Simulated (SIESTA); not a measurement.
Band structure of Na3PS4 (P1, 8 atoms in the cell).

```yaml
crystal:
  lattice:
    - [-3.47334, 3.47334, 3.47334]
    - [3.47334, -3.47334, 3.47334]
    - [3.47334, 3.47334, -3.47334]
  atoms:
    - { symbol: Na, position: [0.98610, 0.48814, 0.50804] }
    - { symbol: Na, position: [0.49794, 0.00764, 0.50636] }
    - { symbol: Na, position: [0.50050, 0.51108, 0.99519] }
    - { symbol: P, position: [0.01069, 0.00474, 0.01483] }
    - { symbol: S, position: [0.35111, 0.00398, 0.00125] }
    - { symbol: S, position: [0.98463, 0.98285, 0.33085] }
    - { symbol: S, position: [0.01113, 0.34583, 0.98462] }
    - { symbol: S, position: [0.65788, 0.65576, 0.65886] }
```

Method of the run: LDA PW92, numerical atomic orbitals DZP, PseudoDojo LDA standard norm-conserving potentials (rewritten from UPF to PSML) (SIESTA).

Settings: XC.functional = LDA; XC.authors = PW92; potentials = PseudoDojo LDA standard; PAO.BasisSize = DZP; PAO.EnergyShift = 0.01 Ry; MeshCutoff = 400 Ry; kgrid.MonkhorstPack = 3 3 3; OccupationFunction = FD; ElectronicTemperature = 10 K; MaxSCFIterations = 150; SCF.Mixer.Method = Pulay; SCF.Mixer.Weight = 0.2; SCF.Mixer.History = 6; SCF.DM.Tolerance = 1.0E-05.

The starting cell comes from a database of computed structures (which also holds hypothetical and non-ambient phases and stackings), without a prior relaxation at this level. Its atoms were displaced at random from the sites of space group no. 217. Values carry the incompleteness of an atom-centred basis.

Question: Predict the gap along the standard path and the places of the band edges.

Answer: The gap along the path is 2.03 eV, direct at H to within 0.01 eV.

Levels in eV from the top of the valence band on the path, bands 25 to 29:
```csv
point,25,26,27,28,29
Γ,-1.51,-1.14,-0.92,-0.81,2.70
H,-2.18,-0.14,-0.08,0.00,2.03
N,-1.52,-1.06,-0.72,-0.48,3.06
P,-1.70,-0.94,-0.86,-0.82,2.83
```

Higher empty bands are left out: an atom-centred basis made for the valence describes them poorly.
